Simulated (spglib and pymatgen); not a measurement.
MnCoSi: orthorhombic, a = 5.7279 Å, b = 3.6604 Å, c = 6.8681 Å, α = 90.00°, β = 90.00°, γ = 90.00°.

Q: Give the spacings of the planes (2 -1 3) and (3 -2 -1) and the angle between them.

A: d(2 -1 3) = 1.607 Å, d(3 -2 -1) = 1.297 Å, angle between normals 56.0°; both lie in the zone [7 11 -1].

Q: Give the spacings of the planes (3 -1 -1) and (1 -1 1) and the angle between them.

A: d(3 -1 -1) = 1.644 Å, d(1 -1 1) = 2.814 Å, angle between normals 47.9°; both lie in the zone [-1 -2 -1].

Q: Give the spacings of the planes (0 3 -1) and (-2 1 2) and the angle between them.

A: d(0 3 -1) = 1.201 Å, d(-2 1 2) = 1.885 Å, angle between normals 65.7°; both lie in the zone [726].

Structure: Materials Project mp-19809, relaxed with DFT. (spglib and pymatgen; tolerance 0.01 Å.)
